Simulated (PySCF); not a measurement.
C₄H₁₁O₂Si, SMILES CO[Si](C)(OC)[CH2], multiplicity 2.

Geometry: B3LYP-D3(BJ)/def2-SVP. The isomer is the one that the SMILES or the coordinates give; other isomers of the formula were not compared. Other conformers were not sampled.

These are SMD-M06-2X/def2-SVP in PySCF values and carry that method's errors.

Solvation free energies are E(SMD) − E(gas) at the gas-phase geometry, for 1 M in both phases. In vacuum the dipole moment is 1.70 D.

```json
[
 {"solvent": "water", "ΔG(solv) (kcal/mol)": "-0.3", "its non-electrostatic (CDS) part": "6.5", "dipole (D)": "2.41"},
 {"solvent": "dichloromethane", "ΔG(solv) (kcal/mol)": "-2.8", "its non-electrostatic (CDS) part": "0.8", "dipole (D)": "2.12"},
 {"solvent": "n-hexane", "ΔG(solv) (kcal/mol)": "[?]", "its non-electrostatic (CDS) part": "[?]", "dipole (D)": "[?]"}
]
```

Q: Complete the blanks. (An estimate is asked for; the answer gives what the named calculation found.)

A: 
- n-hexane, ΔG(solv) (kcal/mol): -1.4
- n-hexane, its non-electrostatic (CDS) part: 0.0
- n-hexane, dipole (D): 1.85
